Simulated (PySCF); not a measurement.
Br₃Si, SMILES Br[Si](Br)Br, doublet, PBE0/def2-SVP optimised geometry.

```
4

Br    -1.49     1.05     0.00
Si    -0.73    -1.05     0.00
Br     1.49    -1.05     0.00
Br    -1.49    -2.13    -1.79
```

Density from unrestricted PBE0/def2-TZVP in PySCF at that geometry.

Minimum of the electron density along straight lines between bonded atoms, close to the bond critical point (lines longer than 1.1 times the sum of covalent radii, or with two minima, are not listed):

| bond | length / Å | ρ at the minimum / e bohr⁻³ | ∇²ρ there / e bohr⁻⁵ | position (fraction from the first atom) |
|---|---|---|---|---|
| Br1–Si2 | 2.225 | 0.091 | 0.05 | 0.64 |
| Si2–Br3 | 2.225 | 0.091 | 0.05 | 0.36 |
| Si2–Br4 | 2.225 | 0.091 | 0.05 | 0.36 |
